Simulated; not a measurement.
SiBrCl2, SMILES [Si](Cl)(Br)Cl, multiplicity 2.

Geometry: B3LYP-D3(BJ)/def2-SVP.

Two levels are set side by side: PBE/def2-SVPD and PBE0/def2-SVPD. Energy differences of separate SCF runs at the same geometry; the states with an electron removed or added have multiplicity 1 and 1. Differences are taken from unrounded values.

```json
[
 {"quantity": "vertical ionisation energy (eV)", "PBE0": "9.32"},
 {"quantity": "vertical electron affinity (eV)", "PBE0": "2.17"}
]
```

Problem. What does PBE give, and how far is it from PBE0? (An estimate is asked for; the answer gives what the named calculation found.)

Solution. 
| quantity | PBE | PBE minus PBE0 |
|---|---|---|
| vertical ionisation energy (eV) | 9.01 | -0.31 |
| vertical electron affinity (eV) | 2.16 | -0.01 |
